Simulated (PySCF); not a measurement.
Gas-phase reaction: 2 BF3.NH3 + 3 BH2F ⇌ 3 BF3 + 4 H2 + 2 HBNH

Method: PySCF energies plus ideal-gas RRHO corrections (1 bar). † marks an energy on the PBE0/def2-TZVP geometry and frequencies; other levels use their own. 6-31G* has spherical d functions here. All species are closed-shell singlets. B3LYP is the form with VWN-RPA correlation. Adducts (BF3.NH3) have no counterpoise correction, and HF, PBE, BLYP, B3LYP and PBE0 lack dispersion. BF3.NH3, BH2F, HBNH: computed as isolated molecules; such fragments, hydroxides, amides, oligomers or adducts are transient or little studied in the gas.

| level | ΔH°(298 K), kJ |
|---|---|
| B3LYP/6-31G* | 144 |
| BLYP/def2-TZVP† | 60 |
| PBE0/def2-QZVP† | ? |
| PBE0/def2-TZVP | ? |
| r2SCAN/def2-TZVP† | ? |
| LDA/def2-TZVP† | 236 |

### Question
What belongs in the gaps?

### Answer

- PBE0/def2-QZVP†, ΔH°(298 K), kJ: 185
- PBE0/def2-TZVP, ΔH°(298 K), kJ: 183
- r2SCAN/def2-TZVP†, ΔH°(298 K), kJ: 149
